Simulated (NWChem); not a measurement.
```csv
,SMILES,formula,geometry optimised at
A,[Si@H](F)(NC)Cl,CH5ClFNSi,B3LYP/6-31G* (spherical d)
B,Cl[Si@H](CN)F,CH5ClFNSi,B3LYP/6-31G* (spherical d)
C,CC(O)CO,C3H8O2,PBE0/def2-SVP
D,C1=C[C@H]2CC[C@@H]1C2,C7H10,PBE-D3(BJ)/def2-SVP
```

Rank by solvation free energy in water, lowest first, as NWChem gives it at B3LYP/6-31G* with SMD on gas-phase geometries. Flexible species stand in one conformer each, which need not be the lowest.

C (-8.3 kcal/mol), B (-4.0 kcal/mol), A (-1.5 kcal/mol), D (0.7 kcal/mol)
